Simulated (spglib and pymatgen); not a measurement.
Total pair distribution g(r) of the ideal crystal, all pairs weighted alike, broadened by a Gaussian of σ = 0.08 Å:

(r (Å), g(r)): (2.0, 0.00); (2.1, 0.01); (2.2, 0.18); (2.3, 1.37); (2.4, 2.91); (2.5, 2.79); (2.6, 3.01); (2.7, 1.83); (2.8, 0.29); (2.9, 0.01); (3.0, 0.00); (3.1, 0.00); (3.2, 0.00); (3.3, 0.00); (3.4, 0.00); (3.5, 0.00); (3.6, 0.00); (3.7, 0.02); (3.8, 0.39); (3.9, 2.08); (4.0, 3.03); (4.1, 2.82); (4.2, 3.21); (4.3, 1.37); (4.4, 0.56); (4.5, 0.63); (4.6, 1.23); (4.7, 2.31); (4.8, 2.30); (4.9, 1.79); (5.0, 1.40); (5.1, 0.74); (5.2, 0.14); (5.3, 0.01); (5.4, 0.01); (5.5, 0.18); (5.6, 0.59); (5.7, 0.43); (5.8, 0.45); (5.9, 1.04); (6.0, 0.74)

**Question.** Pick the candidate that matches the pair distribution.
(A) Cd2SnGeAs4, I-4 (No. 82), a = b = 6.1491 Å, c = 11.8219 Å, α = β = γ = 90.00°
(B) CdGeAsP, I2₁2₁2₁ (No. 24), a = 5.8958 Å, b = 5.9458 Å, c = 11.2427 Å, α = β = γ = 90.00°
(C) ZnGeAsP, I2₁2₁2₁ (No. 24), a = 5.6039 Å, b = 5.6393 Å, c = 11.1157 Å, α = β = γ = 90.00°

**Answer.** B, CdGeAsP, I2₁2₁2₁ (No. 24), a = 5.8958 Å, b = 5.9458 Å, c = 11.2427 Å, α = β = γ = 90.00°

Other candidates: ZnGeAsP, DFT-relaxed, Materials Project mp-1215593; Cd2SnGeAs4, DFT-relaxed, Materials Project mp-1226967.

Coordinates from mp-1226788 of the Materials Project (computed, not measured). Worked out with spglib and pymatgen to 0.01 Å.
